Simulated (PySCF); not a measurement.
C4H10OSi, SMILES CC/C=C\O[SiH3] at its GFN2-xTB optimised geometry (Å):

```
16

C      1.5991    -2.6185    -1.5998
C      1.0734    -1.9670    -0.3217
C      1.6505    -0.5994    -0.1317
C      0.9336     0.5081     0.0000
O     -0.4178     0.5081     0.0000
Si    -1.5176     1.7014     0.0000
H      2.6838    -2.6989    -1.5687
H      1.3238    -2.0242    -2.4682
H      1.1822    -3.6162    -1.7169
H      1.3444    -2.5926     0.5343
H     -0.0139    -1.8938    -0.3599
H      2.7272    -0.5222    -0.1175
H      1.4057     1.4759     0.1249
H     -1.4204     2.4989    -1.2257
H     -2.7272     0.9005     0.0818
H     -1.3246     2.5926     1.1473
```

Method: CAM-B3LYP/def2-TZVP (PySCF).

Map of the log10 of the electron density (e/bohr³), floored at −4 on the plane z = 1.2 Å:

```
|                             |
|                             |
|        ..:..                |
|       .:----:.              |
|      .-=+++=-:.             |
|     .:=+*##*=-.             |
|     :-+*%@%#+=:...          |
|    .:=+#%@@#*=:::::.        |
|    :-=+#%%%#+=-----:.       |
|   .:-=+*###*+=-====-:       |
|   :-=++*****+==+++=-:.      |
|   :-=+++++**+++++++=:.      |
|   :-=++++++***+***+=-:.     |
|   .:-=====+***+***+==-:.    |
|   .::----=+++++****+=--.    |
|    ..::::-=====+***++=-:    |
|         .::---=++*++==-:    |
|           .:::-=++++=-:.    |
|            .:--=+++=--:.    |
|            .:-=++++=-:.     |
|            .:-=+**+=-.      |
|            .:-=+***=-.      |
|             .-=+**+=-.      |
|             .:-=++=-:.      |
|              .:--=-:.       |
|               ..:::.        |
|                             |
|                             |
|                             |
```
Scale: ten equal steps from -4.00 (start of ' ') to -0.576 (end of '@'), in the order ' .:-=+*#%@'; x runs from -5.00 to 5.00, y from -5.00 (bottom) to 5.00 (top).
